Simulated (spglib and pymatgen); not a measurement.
Space group Pna2₁ (No. 33); a = 5.6010 Å, b = 12.1064 Å, c = 3.9048 Å, α = β = γ = 90.00°

```
atom  site  symmetry       x       y       z
----  ----  --------  ------  ------  ------
Pb      4a         1  0.1131  0.1341  0.9944
C       4a         1  0.1206  0.3988  0.4625
N       4a         1  0.3264  0.4392  0.4590
N       4a         1  0.4238  0.1453  0.4692
```

Question: Do the factor-group analysis of the Γ-point phonons.

Answer: Point group mm2, 16 atoms in the primitive cell, 48 modes. Γ = 12A1 + 12A2 + 12B1 + 12B2. Acoustic: A1 + B1 + B2. IR active: 11A1 + 11B1 + 11B2. Raman active: 11A1 + 12A2 + 11B1 + 11B2. Silent: none. (Labels as in phonopy's character tables, standard setting.)

Coordinates from mp-619032 of the Materials Project (computed, not measured). Worked out with spglib and pymatgen to 0.01 Å.
